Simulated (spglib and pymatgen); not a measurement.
Space group P2₁ (No. 4); a = 5.0135 Å, b = 4.5870 Å, c = 8.6256 Å, α = γ = 90.00°, β = 90.15°

```tsv
atom	site	symmetry	x	y	z
Ba	2a	1	0.2456	0.2429	0.3379
Ga	2a	1	0.2565	0.3297	0.8572
H	2a	1	0.7442	0.1751	0.1564
H	2a	1	0.0109	0.2265	0.7526
H	2a	1	0.4788	0.7276	0.2289
H	2a	1	0.2396	0.2073	0.0256
H	2a	1	0.7465	0.2394	0.4829
```

Task: Expand the sites to the full conventional cell.

Result: 14 atoms, in fractional coordinates:

| atom | x | y | z |
|---|---|---|---|
| Ba | 0.2456 | 0.2429 | 0.3379 |
| Ba | 0.7544 | 0.7429 | 0.6621 |
| Ga | 0.2565 | 0.3297 | 0.8572 |
| Ga | 0.7435 | 0.8297 | 0.1428 |
| H | 0.2558 | 0.6751 | 0.8436 |
| H | 0.7442 | 0.1751 | 0.1564 |
| H | 0.0109 | 0.2265 | 0.7526 |
| H | 0.9891 | 0.7265 | 0.2474 |
| H | 0.4788 | 0.7276 | 0.2289 |
| H | 0.5212 | 0.2276 | 0.7711 |
| H | 0.2396 | 0.2073 | 0.0256 |
| H | 0.7604 | 0.7073 | 0.9744 |
| H | 0.2535 | 0.7394 | 0.5171 |
| H | 0.7465 | 0.2394 | 0.4829 |

Structure: Materials Project mp-1103816, relaxed with DFT. Worked out with spglib and pymatgen to 0.01 Å.
